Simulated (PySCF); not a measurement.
Gas-phase reaction: WF6 + 3 Cl2 → WCl6 + 3 F2

Computed with PySCF and rigid-rotor harmonic-oscillator thermochemistry at 1 bar. † marks an energy on the PBE0/def2-TZVP geometry and frequencies. All species are closed-shell singlets. W: scalar-relativistic def2 core potential, no spin-orbit coupling.

LDA/def2-TZVP† gives ΔH°(298 K) = 1235 kJ.

### Question
What do PBE0/def2-QZVP†, M06-2X/def2-TZVP†, HF/def2-TZVP† give?

### Answer
PBE0/def2-QZVP†: 1274 kJ; M06-2X/def2-TZVP†: 1307 kJ; HF/def2-TZVP†: 1433 kJ. For scale, ΔH°(298 K) is 1235 kJ at this level, 1283 kJ at ωB97M-V/def2-TZVP†, and runs from 1165 to 1433 kJ over the 17 levels computed.
